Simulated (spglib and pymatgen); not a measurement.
Ni$_{6}$Mo$_{2}$P$_{3}$: orthorhombic, a = 3.5275 Å, b = 12.8489 Å, c = 5.6748 Å, α = 90.00°, β = 90.00°, γ = 90.00°.

### Question
Give the spacings of the planes (122) and (001) and the angle between them.

### Answer
d(122) = 2.091 Å, d(001) = 5.675 Å, angle between normals 42.5°; both lie in the zone [2 -1 0].

### Question
Compute d for (-2 3 1) and (-2 1 2) and their interplanar angle.

### Answer
d(-2 3 1) = 1.567 Å, d(-2 1 2) = 1.488 Å, angle between normals 20.5°; both lie in the zone [524].

### Question
Compute d for (1 1 -1) and (302) and their interplanar angle.

### Answer
d(1 1 -1) = 2.918 Å, d(302) = 1.086 Å, angle between normals 55.4°; both lie in the zone [2 -5 -3].

The structure is the DFT-relaxed one (GGA, GGA+U or r2SCAN) of Materials Project entry mp-630883. By spglib and pymatgen, symprec 0.01 Å.
